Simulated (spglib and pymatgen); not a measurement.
Total pair distribution g(r) of the ideal crystal, all pairs weighted alike, broadened by a Gaussian of σ = 0.08 Å:

| r (Å) | g(r) |
|---|---|
| 2.3 | 0.00 |
| 2.4 | 0.01 |
| 2.5 | 0.20 |
| 2.6 | 1.34 |
| 2.7 | 2.30 |
| 2.8 | 2.15 |
| 2.9 | 1.60 |
| 3.0 | 0.63 |
| 3.1 | 0.50 |
| 3.2 | 0.55 |
| 3.3 | 0.97 |
| 3.4 | 1.10 |
| 3.5 | 0.88 |
| 3.6 | 0.83 |
| 3.7 | 1.89 |
| 3.8 | 2.65 |
| 3.9 | 1.97 |
| 4.0 | 1.75 |
| 4.1 | 1.54 |
| 4.2 | 0.96 |
| 4.3 | 0.84 |
| 4.4 | 0.92 |
| 4.5 | 0.91 |
| 4.6 | 0.85 |
| 4.7 | 0.65 |
| 4.8 | 0.65 |
| 4.9 | 0.60 |
| 5.0 | 0.48 |
| 5.1 | 0.54 |
| 5.2 | 0.65 |
| 5.3 | 0.85 |
| 5.4 | 0.91 |
| 5.5 | 0.72 |
| 5.6 | 0.68 |
| 5.7 | 0.58 |
| 5.8 | 0.67 |
| 5.9 | 0.78 |
| 6.0 | 1.22 |

Question: Which structure gives this pair distribution?
(A) Te7RuI6, P-1 (No. 2), a = 10.2667 Å, b = 10.4655 Å, c = 11.7275 Å, α = 102.30°, β = 103.59°, γ = 110.87°
(B) Cs3Ru2Cl9, P6₃/mmc (No. 194), a = b = 7.3240 Å, c = 17.7342 Å, α = β = 90.00°, γ = 120.00°
(C) Te8RuCl2, C2/c (No. 15), a = 9.3427 Å, b = 14.6804 Å, c = 10.7015 Å, α = γ = 90.00°, β = 113.31°
(D) InTeCl, P2₁/c (No. 14), a = 7.6216 Å, b = 14.2931 Å, c = 7.2035 Å, α = γ = 90.00°, β = 93.09°

Answer: C, Te8RuCl2, C2/c (No. 15), a = 9.3427 Å, b = 14.6804 Å, c = 10.7015 Å, α = γ = 90.00°, β = 113.31°

Other candidates: Te7RuI6, DFT-relaxed, Materials Project mp-1192722; InTeCl, DFT-relaxed, Materials Project mp-504630; Cs3Ru2Cl9, DFT-relaxed, Materials Project mp-541646.

The structure is the DFT-relaxed one (GGA, GGA+U or r2SCAN) of Materials Project entry mp-1191663. Analysis: spglib and pymatgen, 0.01 Å.
